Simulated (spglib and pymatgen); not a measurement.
Simulated powder pattern, Cu Kα, λ = 1.54184 Å (kinematic, ideal powder, no thermal factors, no anomalous dispersion; the 14 strongest lines at most, above 1 %, up to 2θ = 90°):

| 2θ (°) | I/Imax (%) |
|---|---|
| 27.77 | 17 |
| 31.49 | 38 |
| 31.79 | 75 |
| 31.91 | 39 |
| 32.52 | 100 |
| 41.20 | 13 |
| 46.51 | 24 |
| 46.78 | 25 |
| 57.18 | 14 |
| 57.48 | 14 |
| 57.70 | 15 |
| 57.75 | 14 |
| 68.10 | 15 |
| 77.31 | 14 |

Q: To which candidate does the pattern belong?
(A) Ba2YCu3PbO7, Cm (No. 8), a = 28.8084 Å, b = 3.8839 Å, c = 3.9052 Å, α = γ = 90.00°, β = 97.05°
(B) BaYFeCuO5, P4mm (No. 99), a = b = 3.8995 Å, c = 7.9452 Å, α = β = γ = 90.00°
(C) Ba2YTlCu2O7, P4/mmm (No. 123), a = b = 3.8782 Å, c = 12.8104 Å, α = β = γ = 90.00°

A: A, Ba2YCu3PbO7, Cm (No. 8), a = 28.8084 Å, b = 3.8839 Å, c = 3.9052 Å, α = γ = 90.00°, β = 97.05°

Other candidates: BaYFeCuO5, DFT-relaxed, Materials Project mp-505589; Ba2YTlCu2O7, DFT-relaxed, Materials Project mp-654374.

Coordinates from mp-1228257 of the Materials Project (computed, not measured). Worked out with spglib and pymatgen to 0.01 Å.
